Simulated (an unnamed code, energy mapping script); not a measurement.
# FeCl: exchange couplings from total energies, part 3 of 3

Wanted: the magnetic order of FeCl, its couplings and an estimate of its ordering temperature, by PBE+U (4.5 eV).

PBE with U = 4.5 eV on Fe d, ortho-atomic projectors; plane waves, U on orthogonalised atomic orbitals unless named otherwise, collinear spin, no spin–orbit coupling.

So far. Step 8 (Parallel start in cell C (6 atoms)): The run ends ferromagnetic. For each magnetic atom its energy differs from the parallel run of the first cell by -0.02 meV, an error that one common reference would have brought in. Step 9 (Order 6: uncompensated ++−, cell C of 6 atoms): The run ends ferrimagnetic, 18.97 meV a magnetic atom below the parallel order of its cell.

## 10. Parallel start in cell D (6 atoms)

The parallel order again, as the reference for this cell.

This run holds the same structure in another cell (b 5.678 → 4.015 Å, c 6.954 → 8.978 Å, α 114.1 → 102.9°, β 106.8 → 102.9°).

The input, input.yaml:

```yaml
crystal:
  lattice:
    - [0.0, 2.839141712, 2.839141712]
    - [0.0, 2.839141712, -2.839141712]
    - [-8.517425136, -2.839141712, 0.0]
  atoms:
    - { symbol: Fe, position: [0.416666667, 0.916666667, 0.833333333], spin: 4.0 }
    - { symbol: Fe, position: [0.75, 0.25, 0.5], spin: 4.0 }
    - { symbol: Fe, position: [0.083333333, 0.583333333, 0.166666667], spin: 4.0 }
    - { symbol: Cl, position: [0.0, 0.0, 0.0] }
    - { symbol: Cl, position: [0.333333333, 0.333333333, 0.666666667] }
    - { symbol: Cl, position: [0.666666667, 0.666666667, 0.333333333] }
magnetization:
  spin_polarized: true
kpoints:
  mp_grid: { grid: [7, 7, 7] }
hamiltonian:
  xc: pbe
  hubbard:
    sites:
      - { species: Fe, l: d, u_eff: 4.5 }
      - { site: 0, l: d, u_eff: 4.5, starting_ns: [{ spin: up, occupation_matrix: fe1_major }, { spin: down, occupation_matrix: fe1_minor }] }
      - { site: 1, l: d, u_eff: 4.5, starting_ns: [{ spin: up, occupation_matrix: fe1_major }, { spin: down, occupation_matrix: fe1_minor }] }
      - { site: 2, l: d, u_eff: 4.5, starting_ns: [{ spin: up, occupation_matrix: fe1_major }, { spin: down, occupation_matrix: fe1_minor }] }
    projectors: ortho-atomic
    occupation_matrices:
      fe1_major:
        matrix:
          - [0.986, 0.0, 0.0, 0.0, 0.0]
          - [0.0, 0.987, 0.0, 0.0, 0.0]
          - [0.0, 0.0, 0.987, 0.0, 0.0]
          - [0.0, 0.0, 0.0, 0.986, 0.0]
          - [0.0, 0.0, 0.0, 0.0, 0.987]
      fe1_minor:
        matrix:
          - [0.97, 0.0, 0.0, 0.0, 0.0]
          - [0.0, 0.03, 0.0, 0.0, 0.0]
          - [0.0, 0.0, 0.03, 0.0, 0.0]
          - [0.0, 0.0, 0.0, 0.97, 0.0]
          - [0.0, 0.0, 0.0, 0.0, 0.03]
scf:
  occupations: { method: fermi_dirac, width: 0.05 }
output:
  eigenvalues: true
```

Launch:

```sh
$ dft run input.yaml --threads 4 --pin off --max-ram 8192MiB --backend cpu --events-out ev --progress --plain --runs-dir out
```

Numbers of over 12 decimals in the logs are rounded to 6 here.

The log of the run:

```text
[...]
Crystal: 6 atoms, lattice volume = 137.313 Å³
Basis set: ecut = 420 eV, 2649 PW (Γ)
Bands: 49, of which v1, the nominal top of the filled ones, is band 35 counted from 1 (34 counted from 0)
Symmetry: 24 space group operations
[...]
k-points: 40 of 343 (time reversal used)
[...]
Starting moments: Σ|m| = 12 μB on 3 of 6 sites
[...]
k-point 0 ↑: bands = [... 31 lower, 4.3818, 4.5019, 4.5019, 4.7742, 4.7742, 5.4326, 5.4326, 5.4327, ... 10 higher]
  k-point 1 ↑: bands = [... 31 lower, 4.5321, 4.5786, 4.5786, 4.6726, 4.8793, 5.3759, 5.4012, 5.4012, ... 10 higher]
  k-point 2 ↑: bands = [... 31 lower, 4.5540, 4.5911, 4.7866, 4.7866, 4.9772, 5.2643, 5.3102, 5.3102, ... 10 higher]
  k-point 39 ↓: bands = [... 31 lower, 9.2615, 9.2615, 11.1758, 11.1758, 11.3500, 11.3501, 11.3586, 11.3586, ... 10 higher]
Occupation matrices written to <dir>
[key lines of the parts left out:]
SCF converged after 14 iterations
Magnetization: 9.0011 μB (39.0005 up, 29.9995 down)
Free energy (F): -16676.345921 eV
Fermi energy:    6.467031 eV
```

Run time: 22 s. Hardware: 4 threads of Arm Neoverse V2, shared host; peak memory 0.71 GiB.

The run ends ferromagnetic. For each magnetic atom its energy differs from the parallel run of the first cell by -0.01 meV, an error that one common reference would have brought in.

## 11. Uncompensated ++− start in cell D (6 atoms)

This order reverses 5.33 of the 12 neighbours at 4.01 Å, 1.33 of the 6 neighbours at 5.68 Å and 16 of the 24 neighbours at 6.95 Å, counted for an average magnetic atom.

Edit input.yaml of step 10 so:

```diff
@@ -8,3 +8,3 @@
     - { symbol: Fe, position: [0.75, 0.25, 0.5], spin: 4.0 }
-    - { symbol: Fe, position: [0.083333333, 0.583333333, 0.166666667], spin: 4.0 }
+    - { symbol: Fe, position: [0.083333333, 0.583333333, 0.166666667], spin: -4.0 }
     - { symbol: Cl, position: [0.0, 0.0, 0.0] }
@@ -23,3 +23,3 @@
       - { site: 1, l: d, u_eff: 4.5, starting_ns: [{ spin: up, occupation_matrix: fe1_major }, { spin: down, occupation_matrix: fe1_minor }] }
-      - { site: 2, l: d, u_eff: 4.5, starting_ns: [{ spin: up, occupation_matrix: fe1_major }, { spin: down, occupation_matrix: fe1_minor }] }
+      - { site: 2, l: d, u_eff: 4.5, starting_ns: [{ spin: up, occupation_matrix: fe1_minor }, { spin: down, occupation_matrix: fe1_major }] }
     projectors: ortho-atomic
```

The log of the run:

```text
[...]
Crystal: 6 atoms, lattice volume = 137.313 Å³
Basis set: ecut = 420 eV, 2649 PW (Γ)
Bands: 49, of which v1, the nominal top of the filled ones, is band 35 counted from 1 (34 counted from 0)
Symmetry: 8 space group operations
[...]
k-points: 40 of 343 (time reversal used)
[...]
Starting moments: Σ|m| = 12 μB on 3 of 6 sites
[...]
k-point 0 ↑: bands = [... 31 lower, 5.0878, 5.0992, 5.0992, 5.8562, 5.8798, 6.7408, 9.2753, 9.4166, ... 10 higher]
  k-point 1 ↑: bands = [... 31 lower, 5.0372, 5.0959, 5.0959, 5.8754, 5.8800, 6.8513, 9.0804, 9.4173, ... 10 higher]
  k-point 2 ↑: bands = [... 31 lower, 4.9390, 5.0883, 5.0883, 5.8803, 5.9040, 7.1538, 8.6541, 9.3934, ... 10 higher]
  k-point 39 ↓: bands = [... 31 lower, 6.0191, 6.1148, 8.9923, 9.5659, 9.8157, 11.0852, 11.2679, 11.2708, ... 10 higher]
Occupation matrices written to <dir>
[key lines of the parts left out:]
SCF converged after 16 iterations
Magnetization: 3.0001 μB (36.0001 up, 32.9999 down)
Free energy (F): -16676.390260 eV
Fermi energy:    6.558296 eV
```

The job ended after 23 s (4 threads; peak memory 0.73 GiB; 90 s of CPU time).

The run ends ferrimagnetic, 14.82 meV a magnetic atom below the parallel order of its cell.

## 12. Run 9 (parallel; cell E, 6 atoms)

The parallel order again, as the reference for this cell.

This run holds the same structure in another cell (c 8.978 → 9.835 Å, α 102.9 → 90.0°, β 102.9 → 90.0°, γ 90.0 → 120.0°).

The input, input.yaml:

```yaml
crystal:
  lattice:
    - [0.0, 2.839141712, 2.839141712]
    - [-2.839141712, 0.0, -2.839141712]
    - [-5.678283424, -5.678283424, 5.678283424]
  atoms:
    - { symbol: Fe, position: [0.333333333, 0.666666667, 0.916666667], spin: 4.0 }
    - { symbol: Fe, position: [0.666666667, 0.333333333, 0.583333333], spin: 4.0 }
    - { symbol: Fe, position: [0.0, 0.0, 0.25], spin: 4.0 }
    - { symbol: Cl, position: [0.0, 0.0, 0.0] }
    - { symbol: Cl, position: [0.333333333, 0.666666667, 0.666666667] }
    - { symbol: Cl, position: [0.666666667, 0.333333333, 0.333333333] }
magnetization:
  spin_polarized: true
kpoints:
  mp_grid: { grid: [7, 7, 3] }
hamiltonian:
  xc: pbe
  hubbard:
    sites:
      - { species: Fe, l: d, u_eff: 4.5 }
      - { site: 0, l: d, u_eff: 4.5, starting_ns: [{ spin: up, occupation_matrix: fe1_major }, { spin: down, occupation_matrix: fe1_minor }] }
      - { site: 1, l: d, u_eff: 4.5, starting_ns: [{ spin: up, occupation_matrix: fe1_major }, { spin: down, occupation_matrix: fe1_minor }] }
      - { site: 2, l: d, u_eff: 4.5, starting_ns: [{ spin: up, occupation_matrix: fe1_major }, { spin: down, occupation_matrix: fe1_minor }] }
    projectors: ortho-atomic
    occupation_matrices:
      fe1_major:
        matrix:
          - [0.986, 0.0, 0.0, 0.0, 0.0]
          - [0.0, 0.987, 0.0, 0.0, 0.0]
          - [0.0, 0.0, 0.987, 0.0, 0.0]
          - [0.0, 0.0, 0.0, 0.986, 0.0]
          - [0.0, 0.0, 0.0, 0.0, 0.987]
      fe1_minor:
        matrix:
          - [0.97, 0.0, 0.0, 0.0, 0.0]
          - [0.0, 0.03, 0.0, 0.0, 0.0]
          - [0.0, 0.0, 0.03, 0.0, 0.0]
          - [0.0, 0.0, 0.0, 0.97, 0.0]
          - [0.0, 0.0, 0.0, 0.0, 0.03]
scf:
  occupations: { method: fermi_dirac, width: 0.05 }
output:
  eigenvalues: true
```

The log of the run:

```text
[...]
Crystal: 6 atoms, lattice volume = 137.313 Å³
Basis set: ecut = 420 eV, 2685 PW (Γ)
Bands: 49, of which v1, the nominal top of the filled ones, is band 35 counted from 1 (34 counted from 0)
Symmetry: 18 space group operations
[...]
k-points: 20 of 147 (time reversal used)
[...]
Starting moments: Σ|m| = 12 μB on 3 of 6 sites
[...]
k-point 0 ↑: bands = [... 31 lower, 4.3111, 5.1175, 5.1175, 5.1175, 5.1175, 5.4324, 5.4324, 5.4324, ... 10 higher]
  k-point 1 ↑: bands = [... 31 lower, 4.5278, 4.9832, 4.9832, 5.1021, 5.2797, 5.2797, 5.3935, 5.3935, ... 10 higher]
  k-point 2 ↑: bands = [... 31 lower, 4.3025, 4.7660, 4.8430, 5.0270, 5.1032, 5.2316, 5.3153, 5.3898, ... 10 higher]
  k-point 19 ↓: bands = [... 31 lower, 9.6120, 9.7861, 11.0807, 11.0999, 11.1387, 11.3358, 11.3412, 11.4031, ... 10 higher]
Occupation matrices written to <dir>
[key lines of the parts left out:]
SCF converged after 14 iterations
Magnetization: 9.0016 μB (39.0008 up, 29.9992 down)
Free energy (F): -16676.345917 eV
Fermi energy:    6.448141 eV
```

It took 9 s on 4 threads; peak memory 0.54 GiB.

The run ends ferromagnetic. For each magnetic atom its energy differs from the parallel run of the first cell by 0.01 meV, an error that one common reference would have brought in.

## 13. Uncompensated ++− start in cell E (6 atoms)

This order reverses 4 of the 12 neighbours at 4.01 Å, 4 of the 6 neighbours at 5.68 Å and 12 of the 24 neighbours at 6.95 Å, counted for an average magnetic atom.

Edit input.yaml of step 12 so:

```diff
@@ -8,3 +8,3 @@
     - { symbol: Fe, position: [0.666666667, 0.333333333, 0.583333333], spin: 4.0 }
-    - { symbol: Fe, position: [0.0, 0.0, 0.25], spin: 4.0 }
+    - { symbol: Fe, position: [0.0, 0.0, 0.25], spin: -4.0 }
     - { symbol: Cl, position: [0.0, 0.0, 0.0] }
@@ -23,3 +23,3 @@
       - { site: 1, l: d, u_eff: 4.5, starting_ns: [{ spin: up, occupation_matrix: fe1_major }, { spin: down, occupation_matrix: fe1_minor }] }
-      - { site: 2, l: d, u_eff: 4.5, starting_ns: [{ spin: up, occupation_matrix: fe1_major }, { spin: down, occupation_matrix: fe1_minor }] }
+      - { site: 2, l: d, u_eff: 4.5, starting_ns: [{ spin: up, occupation_matrix: fe1_minor }, { spin: down, occupation_matrix: fe1_major }] }
     projectors: ortho-atomic
```

The log of the run:

```text
[...]
Crystal: 6 atoms, lattice volume = 137.313 Å³
Basis set: ecut = 420 eV, 2685 PW (Γ)
Bands: 49, of which v1, the nominal top of the filled ones, is band 35 counted from 1 (34 counted from 0)
Symmetry: 6 space group operations
[...]
k-points: 20 of 147 (time reversal used)
[...]
Starting moments: Σ|m| = 12 μB on 3 of 6 sites
[...]
k-point 0 ↑: bands = [... 31 lower, 4.9954, 5.2824, 5.2824, 5.9135, 5.9135, 6.7220, 8.7105, 9.1280, ... 10 higher]
  k-point 1 ↑: bands = [... 31 lower, 4.9597, 5.2433, 5.2433, 5.9263, 5.9263, 7.1333, 8.0666, 9.3544, ... 10 higher]
  k-point 2 ↑: bands = [... 31 lower, 4.9026, 5.0893, 5.2108, 5.9068, 5.9346, 7.3341, 9.1723, 9.5916, ... 10 higher]
  k-point 19 ↓: bands = [... 31 lower, 6.0297, 6.1002, 9.5268, 9.8476, 10.3816, 10.7878, 11.0869, 11.2599, ... 10 higher]
Occupation matrices written to <dir>
[key lines of the parts left out:]
SCF converged after 16 iterations
Magnetization: 3.0002 μB (36.0001 up, 32.9999 down)
Free energy (F): -16676.380664 eV
Fermi energy:    6.529849 eV
```

Run time: 10 s. Hardware: 4 threads; peak memory 0.56 GiB.

The run ends ferrimagnetic, 11.64 meV a magnetic atom below the parallel order of its cell.

## 14. Mapping onto a Heisenberg model

Each energy difference is a sum of couplings weighted by the pairs that the order reverses. A few near shells are fitted to the differences by least squares. Energies are those extrapolated to zero occupation width, not the free energies F.

The orders side by side; each is measured from the parallel order in the same cell and on the same mesh:

```
                      order  atoms  energy (meV a magnetic atom)  moments (μB)  moments kept as typed  opposed neighbours at 4.01, 5.68, 6.95 Å
         parallel in cell A      4                          0.00          2.71                    yes                                   0, 0, 0
   compensated +− in cell A      4                        -22.02          2.69                    yes                                  8, 0, 16
         parallel in cell B      4                          0.00          2.71                    yes                                   0, 0, 0
   compensated +− in cell B      4                        -17.49          2.69                    yes                                  6, 6, 12
         parallel in cell C      6                          0.00          2.71                    yes                                   0, 0, 0
uncompensated ++− in cell C      6                        -18.97  2.69 to 2.70                    yes                             6.67, 2.67, 8
         parallel in cell D      6                          0.00          2.71                    yes                                   0, 0, 0
uncompensated ++− in cell D      6                        -14.82  2.69 to 2.70                    yes                            5.33, 1.33, 16
         parallel in cell E      6                          0.00          2.71                    yes                                   0, 0, 0
uncompensated ++− in cell E      6                        -11.64  2.69 to 2.70                    yes                                  4, 4, 12
```

Fitted to E = −Σ J e·e over ordered pairs of unit vectors (J > 0 favours parallel moments):

```
 pair  distance (Å)  neighbours  J (meV)
Fe–Fe          4.01          12    -1.40
Fe–Fe          5.68           6  -0.0835
Fe–Fe          6.95          24   0.0104
```

Adding the shell at 8.03 Å gives -1.4, -0.083, 0.011 and -0.0057 meV and a mean-field temperature of 42.8 K.

In mean field these couplings order at 42.6 K, and give a Curie–Weiss temperature of -132 K.

## 15. Ordering temperature by Monte Carlo

Mean field ignores fluctuations and overstates the ordering temperature, so the model is also sampled. The heat capacity peaks where order sets in.

Classical unit spins with these couplings on 8×8×4 copies of a cell that holds the lowest order (512 spins), heat-bath sweeps, cooled from random directions, 1009 sweeps to settle and 3027 measured at each temperature, averaged over 4 runs.

```
T (K)  order along the lowest pattern  net moment  heat capacity (k_B a spin)
 5.12                            0.03        0.01                        1.03
 8.75                            0.04        0.01                        1.13
 14.2                            0.05        0.01                        1.56
 16.0                            0.07        0.01                        3.58
 17.8                            0.07        0.01                        1.02
 21.5                            0.07        0.01                        0.79
 26.9                            0.07        0.02                        0.62
 30.5                            0.06        0.02                        0.53
 34.2                            0.06        0.02                        0.48
 37.8                            0.06        0.02                        0.43
 43.3                            0.06        0.02                        0.35
 46.9                            0.06        0.02                        0.32
```

The smoothed heat capacity peaks at 15.8 K. The order column follows one pattern alone; equivalent domains or another pattern share the rest.

## 16. Outcome

| Property | Result |
| --- | --- |
| lowest order tried | compensated +− in cell A |
| largest fitted value, Fe–Fe at 4.01 Å | -1.40 meV |
| ordering temperature, mean field | 42.6 K |
| heat-capacity peak, Monte Carlo | 15.8 K |

In words: Of the orders tried, FeCl prefers the order “compensated +− in cell A” under PBE+U (4.5 eV), with 8 of 12 neighbours at 4.01 Å, 0 of 6 neighbours at 5.68 Å and 16 of 24 neighbours at 6.95 Å opposed, and the heat capacity of the fitted model peaks near 16 K (Monte Carlo, classical spins). The model's best pattern is not among the orders that were run. The largest fitted coupling is the Fe–Fe pair at 4.01 Å, antiferromagnetic at -1.4 meV, across a ligand at about 109°. The orders also reverse pairs at 8.03 Å, which are not fitted, so the fitted values hold their part too. With 5 differences for 3 couplings the fit misses by 0.048 meV at most, a small part of the spread. In the fitted orders moments change by up to 0.73 % against the parallel run of the same cell, so their size stays put. Monte Carlo puts the peak at 0.37 of the mean-field temperature, low enough to point to frustration or weakly coupled layers or chains. In tests on simple cubic and body-centred models such peaks lay 5 to 6 % under the bulk value. On cooling, the order along the one computed pattern stays at or under 0.07: the model settles in an equivalent domain, a degenerate mixture or another order. The Curie–Weiss temperature is 8.3 times the peak temperature in size, a mark of frustration. The parallel order holds 3 μB a magnetic atom, spin 1.5; the common factor (S+1)/S would raise the classical 15.8 K to 26.3 K, a correction that often overshoots.

[Logs and program files are shortened in this print: banners, set-up blocks, solver, clock and traceback lines can be left out without a mark of their own.]

[Logs are printed without paths, hosts, clocks, repeated set-up lines and the standing remarks that a program may print on its own settings, such as how far it seeks lower states.]

[Hosts, paths, dates, database ids (printed as entryN), source tags and the programs' standing remarks are cut or masked in the printed files.]

[Where a cell is said to come from a database of computed structures, the database is the Materials Project.]
